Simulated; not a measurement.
HNa (SMILES [NaH]), singlet, at a GFN2-xTB geometry (such geometries of metal compounds can be far from the true shape); B3LYP/cc-pVDZ.

The program was given this input:
Input for the program:
```yaml
crystal:
  periodic: [false, false, false]
  atoms:
    - {symbol: Na, position_ang: [-0.00000000, -0.00000000, -0.13034799]}
    - {symbol: H, position_ang: [0.00000000, 0.00000000, 1.43382793]}
basis:
  gaussian:
    orbitals: cc-pVDZ
hamiltonian:
  xc: b3lyp
accuracy: high
```

The log (banner, timings and long lists left out):

```
Functional definition: B3LYP
423 factors; integrals over basis functions are off by at most 3.1e-9 eV
mean field evaluation 1: about -4430.1271 eV, gradient 1.4e1 eV
mean field evaluation 2: about -4429.3689 eV, gradient 1.5e1 eV
mean field evaluation 4: about -4431.3719 eV, gradient 6.0e-2 eV
mean field evaluation 8: about -4431.3728 eV, gradient 1.3e-3 eV
mean field evaluation 16: about -4431.3728 eV, gradient 1.0e-8 eV
mean field -4431.37275075 eV, -162.8499448978 hartree, gradient 1.0e-8 eV, S^2 0.000000; 0 other end points of the search recorded, 0 dependent functions left out
reference -4431.37278036 eV, -162.8499459859 hartree; 6, 6 occupied and 17, 17 virtual orbitals, 423 factors
Total energy: -4431.37278036 eV, -162.8499459859 hartree
```
